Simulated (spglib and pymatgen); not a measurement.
Space group C2/m (No. 12); a = 6.525 Å, b = 3.022 Å, c = 6.100 Å, α = 90.00°, β = 118.14°, γ = 90.00°

```tsv
atom	site	symmetry	x	y	z
Na	2d	2/m	0.0000	0.5000	0.5000
Au	2b	2/m	0.0000	0.5000	0.0000
O	4i	m	0.0896	0.0000	0.2482
```

Q: Describe the stacking of atomic layers parallel to (011) and the surface mesh of an ideal cut.

A: Surface mesh 6.525 Å × 6.808 Å, angle 115.0°, area 40.26 Å². The stacking repeats (up to a lateral shift) every 1.317 Å. Layers (atoms within 0.1 Å grouped), per mesh:

| layer | height (Å) | atoms | formal charge | gap to next (Å) |
|---|---|---|---|---|
| 1 | 0.00 | Na Au | +4 | 0.66 |
| 2 | 0.66 | O2 | -4 | 0.66 |

With formal charges Na +1, Au +3, O -2: every repeat unit of whole layers carries a dipole, Tasker type III (polar); the ideal cut needs charge compensation.

Structure: Materials Project mp-997089, relaxed with DFT. Analysis: spglib and pymatgen, 0.01 Å.
